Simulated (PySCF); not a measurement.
Gas-phase reaction: 2 SiSe + 6 O → 2 SeO2 + Si2O2

Method: PySCF energies plus ideal-gas RRHO corrections (1 bar). † marks an energy on the PBE0/def2-TZVP geometry and frequencies; other levels use their own. CCSD(T) freezes the core. 6-31G* has spherical d functions here. Open shells (unrestricted): O (multiplicity 3, electronic degeneracy 9); the rest are closed-shell singlets. Spin-orbit splitting is ignored; it lowers the true energy and changes the entropy of O. B3LYP is the form with VWN-RPA correlation. Se: all electrons, no relativistic terms. Si2O2: computed as isolated molecules; such fragments, hydroxides, amides, oligomers or adducts are transient or little studied in the gas. CCSD(T) isn't extrapolated to the basis-set limit; its ΔH°(298 K) is -1984.2 kJ in def2-SVP and -2310.3 kJ in def2-TZVPP. The harmonic model lacks anharmonicity and excited electronic states, which grow with temperature; levels with a mode under 35 cm⁻¹ are left out. Warning, large T1 diagnostic: SeO2 (CCSD(T)/def2-SVP†, CCSD(T)/def2-TZVPP†).

```
level                ΔE electronic, kJ  ΔH°(298 K), kJ  ΔS°(298 K), J/K  ΔG°(2500 K), kJ
-------------------  -----------------  --------------  ---------------  ---------------
B3LYP/6-31G*                     -2241           -2219             -644             -546
CCSD(T)/def2-SVP†                -2009           -1984             -647             -301
CCSD(T)/def2-TZVPP†              -2335           -2310             -647             -627
PBE/def2-TZVP†                   -2665           -2641             -647             -958
LDA/def2-TZVP†                   -3214           -3189             -647            -1506
```
ΔH° is lowest at LDA/def2-TZVP† and highest at CCSD(T)/def2-SVP†. No reference value is set beside these.
